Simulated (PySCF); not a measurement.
Gas-phase reaction: 2 CF4 + C3H6 (cyclic) = 2 CH3CF3 + CF2

Computed with PySCF and rigid-rotor harmonic-oscillator thermochemistry at 1 bar. † marks an energy on the PBE0/def2-TZVP geometry and frequencies; other levels use their own. MP2 and CCSD(T) freeze the core. 6-31G* has spherical d functions here. All species are closed-shell singlets. B3LYP is the form with VWN-RPA correlation. MP2 isn't extrapolated to the basis-set limit; its ΔH°(298 K) is 167.6 kJ in def2-SVP and 141.5 kJ in def2-TZVPP. CCSD(T) isn't extrapolated to the basis-set limit; its ΔH°(298 K) is 137.7 kJ in def2-SVP and 113.6 kJ in def2-TZVPP. The harmonic model lacks anharmonicity and excited electronic states, which grow with temperature; levels with a mode under 35 cm⁻¹ are left out. Internal rotation in CH3CF3 is treated as a harmonic vibration of one conformer, which makes the entropy rough.

ΔH° and ΔS° at 298 K: B3LYP/6-31G* 125 kJ, 52 J/K; B3LYP/def2-TZVP† 103 kJ, 53 J/K; CCSD(T)/def2-TZVPP† 114 kJ, 53 J/K; HF/6-31G* 120 kJ, 52 J/K; MP2/def2-SVP† 168 kJ, 53 J/K; PBE/def2-SVP 150 kJ, 53 J/K.

**Question.** With the heat capacities included, give log10 K (1 bar) at 600, 800, 1200, 2000, 2500 K from B3LYP/6-31G*, B3LYP/def2-TZVP†, CCSD(T)/def2-TZVPP†, HF/6-31G*, MP2/def2-SVP†, PBE/def2-SVP.

**Answer.** 
```json
[
 {"T (K)": "600", "B3LYP/6-31G*": "-8.0", "B3LYP/def2-TZVP†": "-6.1", "CCSD(T)/def2-TZVPP†": "-7.0", "HF/6-31G*": "-7.6", "MP2/def2-SVP†": "-11.7", "PBE/def2-SVP": "-10.2"},
 {"T (K)": "800", "B3LYP/6-31G*": "-5.2", "B3LYP/def2-TZVP†": "-3.7", "CCSD(T)/def2-TZVPP†": "-4.4", "HF/6-31G*": "-4.9", "MP2/def2-SVP†": "-8.0", "PBE/def2-SVP": "-6.9"},
 {"T (K)": "1200", "B3LYP/6-31G*": "-2.4", "B3LYP/def2-TZVP†": "-1.4", "CCSD(T)/def2-TZVPP†": "-1.9", "HF/6-31G*": "-2.2", "MP2/def2-SVP†": "-4.2", "PBE/def2-SVP": "-3.5"},
 {"T (K)": "2000", "B3LYP/6-31G*": "-0.2", "B3LYP/def2-TZVP†": "0.4", "CCSD(T)/def2-TZVPP†": "0.2", "HF/6-31G*": "0.0", "MP2/def2-SVP†": "-1.2", "PBE/def2-SVP": "-0.9"},
 {"T (K)": "2500", "B3LYP/6-31G*": "0.5", "B3LYP/def2-TZVP†": "1.0", "CCSD(T)/def2-TZVPP†": "0.8", "HF/6-31G*": "0.6", "MP2/def2-SVP†": "-0.3", "PBE/def2-SVP": "-0.1"}
]
```
